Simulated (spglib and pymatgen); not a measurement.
Space group Fd-3m, origin choice 1 (No. 227); a = b = c = 10.9057 Å, α = β = γ = 90.00°

```tsv
atom	site	symmetry	x	y	z
Yb	16d	.-3m	0.6250	0.6250	0.6250
Fe	8a	-43m	0.0000	0.0000	0.0000
S	32e	.3m	0.3685	0.3685	0.3685
```

Question: Compute the powder pattern for neutron radiation (λ = 1.5401 Å).

Answer: Simulated powder pattern, neutron, λ = 1.5401 Å (kinematic, ideal powder, no thermal factors, coherent scattering alone; the 30 strongest lines at most, above 1 %, up to 2θ = 90°):

```tsv
2θ (°)	I/Imax (%)	hkl
14.05	8.1	(111)
23.04	16	(220)
27.09	100	(311)
28.32	15	(222)
32.81	33	(400)
35.85	7.5	(331)
40.48	11	(422)
43.05	52	(511)+(333)
47.08	100	(440)
49.38	4.6	(531)
53.05	6.8	(620)
55.16	28	(533)
55.86	14	(622)
58.58	16	(444)
60.56	3.8	(711)+(551)
63.79	11	(642)
65.69	69	(731)+(553)
68.79	27	(800)
70.62	3.9	(733)
73.62	7.0	(822)+(660)
75.40	40	(751)+(555)
75.99	9.6	(662)
78.33	31	(840)
80.07	4.7	(753)+(911)
82.96	3.3	(664)
84.69	26	(931)
87.55	82	(844)
89.27	5.1	(771)+(755)
```

Coordinates from mp-5643 of the Materials Project (computed, not measured). Worked out with spglib and pymatgen to 0.01 Å.
